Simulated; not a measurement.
## SiRu in Fm-3m

Space group Fm-3m (No. 225); a = 4.8228 Å, b = 4.8228 Å, c = 4.8228 Å, α = 90.00°, β = 90.00°, γ = 90.00°

| atom | site | symmetry | x | y | z |
|---|---|---|---|---|---|
| Si | 4a | m-3m | 0.0000 | 0.0000 | 0.0000 |
| Ru | 4b | m-3m | 0.5000 | 0.5000 | 0.5000 |

Generate every atomic position in the conventional cell.

8 atoms, in fractional coordinates:

| atom | x | y | z |
|---|---|---|---|
| Si | 0.0000 | 0.0000 | 0.0000 |
| Si | 0.0000 | 0.5000 | 0.5000 |
| Si | 0.5000 | 0.0000 | 0.5000 |
| Si | 0.5000 | 0.5000 | 0.0000 |
| Ru | 0.0000 | 0.0000 | 0.5000 |
| Ru | 0.0000 | 0.5000 | 0.0000 |
| Ru | 0.5000 | 0.0000 | 0.0000 |
| Ru | 0.5000 | 0.5000 | 0.5000 |

Cell and atoms are relaxed ones (HSE06, not spin-polarised, no dispersion term). This is a model phase: the elements were set into a structure type, and it need not exist. Worked out with spglib and pymatgen to 0.01 Å.
